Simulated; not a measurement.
Process, species as SMILES: O=NO[O-] -> O=[N+]([O-])[O-]
Structures are relaxed separately at B3LYP-D3(BJ)/def2-TZVP, one conformer each, not searched for the lowest. Unstable Hartree-Fock reference: O=NO[O-]. High T1 diagnostic, so coupled cluster is less sure: O=NO[O-].

Quantity: isomerisation energy (electronic energy difference), in kcal/mol. Correlated levels leave the core frozen unless marked. Spin-orbit coupling is left out. No relativistic terms. Anions need diffuse functions: aug- sets have them; def2-D sets add few; the other sets have none. CBS(X,Y): correlation extrapolated as X^-3; Hartree-Fock from the larger set. [CCSD(T)-MP2]/basis is that difference in the basis named.

| level | program | isomerisation energy (kcal/mol) |
|---|---|---|
| revPBE/def2-TZVPD | unnamed code | -48.8 |
| PBE0/6-31G* | unnamed code | -59.2 |
| RPA@PBE/cc-pVTZ | unnamed code | -49.4 |
| SCS-MP2/6-31G | unnamed code | -52.7 |
| SCS-MP2/cc-pVTZ | unnamed code | -62.2 |

Question: What does RI-MP2/CBS(aug-cc-pVTZ,aug-cc-pVQZ)+[CCSD(T)-MP2]/aug-cc-pVTZ give?

Answer: -53.9 kcal/mol, so SCS-MP2/cc-pVTZ differs from it by -8.3 kcal/mol.
